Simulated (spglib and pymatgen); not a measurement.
Simulated powder pattern, Fe Kα, λ = 1.93735 Å (kinematic, ideal powder, no thermal factors, no anomalous dispersion; the 14 strongest lines at most, above 1 %, up to 2θ = 90°):

```
2θ (°)  I/Imax (%)
------  ----------
24.16          9.7
29.70          9.5
49.48          3.9
52.71          100
55.80           55
58.78           25
64.49          3.2
67.24           14
75.20          5.1
77.78          4.7
82.87          4.5
```

### Question
Which structure gives this pattern?
A) VO2, Pnma (No. 62), a = 9.1277 Å, b = 3.0361 Å, c = 4.8136 Å, α = β = γ = 90.00°
B) V2O5, Pnma (No. 62), a = 9.9843 Å, b = 3.5724 Å, c = 9.9715 Å, α = β = γ = 90.00°
C) V3Ga2, P4₁32 (No. 213), a = b = c = 6.5462 Å, α = β = γ = 90.00°
D) V2O5, C2/c (No. 15), a = 12.0512 Å, b = 4.7243 Å, c = 5.3924 Å, α = γ = 90.00°, β = 103.65°

### Answer
C, V3Ga2, P4₁32 (No. 213), a = b = c = 6.5462 Å, α = β = γ = 90.00°

Other candidates: V2O5, DFT-relaxed, Materials Project mp-542844; VO2, DFT-relaxed, Materials Project mp-20974; V2O5, DFT-relaxed, Materials Project mp-25288.

The structure is the DFT-relaxed one (GGA, GGA+U or r2SCAN) of Materials Project entry mp-1189774. By spglib and pymatgen, symprec 0.01 Å.
